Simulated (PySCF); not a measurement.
Gas-phase reaction: 2 GaI + O = Ga2O + I2

Computed with PySCF (xtb for GFN2) and rigid-rotor harmonic-oscillator thermochemistry at 1 bar. † marks an energy on the PBE0/def2-TZVP geometry and frequencies; other levels use their own. CCSD(T) freezes the core. Open shells (unrestricted): O (multiplicity 3, electronic degeneracy 9); the rest are closed-shell singlets. GFN2 has no spin-polarisation term. Spin-orbit splitting is ignored; it lowers the true energy and changes the entropy of O. I: scalar-relativistic def2 core potential, no spin-orbit coupling. Ga: all electrons, no relativistic terms. CCSD(T) isn't extrapolated to the basis-set limit; its ΔH°(298 K) is -304.5 kJ in def2-SVP and -337.9 kJ in def2-TZVPP. The harmonic model lacks anharmonicity and excited electronic states, which grow with temperature; levels with a mode under 35 cm⁻¹ are left out. Soft modes under 120 cm⁻¹ make the harmonic entropy rough for Ga2O.

ΔH° and ΔS° at 298 K: CCSD(T)/def2-TZVPP† -338 kJ, -134 J/K; GFN2-xTB -755 kJ, -142 J/K; PBE/def2-SVP -375 kJ, -130 J/K; PBE/def2-TZVP† -378 kJ, -134 J/K; PBE0/def2-QZVP† -339 kJ, -134 J/K.

**Question.** With the heat capacities included, give log10 K (1 bar) at 500, 1200, 1400, 1600, 2000 K from CCSD(T)/def2-TZVPP†, GFN2-xTB, PBE/def2-SVP, PBE/def2-TZVP†, PBE0/def2-QZVP†.

**Answer.** 
| T (K) | CCSD(T)/def2-TZVPP† | GFN2-xTB | PBE/def2-SVP | PBE/def2-TZVP† | PBE0/def2-QZVP† |
|---|---|---|---|---|---|
| 500 | 28.3 | 71.5 | 32.4 | 32.5 | 28.4 |
| 1200 | 7.7 | 25.5 | 9.6 | 9.5 | 7.8 |
| 1400 | 5.6 | 20.8 | 7.3 | 7.1 | 5.7 |
| 1600 | 4.1 | 17.3 | 5.5 | 5.4 | 4.1 |
| 2000 | 1.9 | 12.4 | 3.1 | 2.9 | 1.9 |
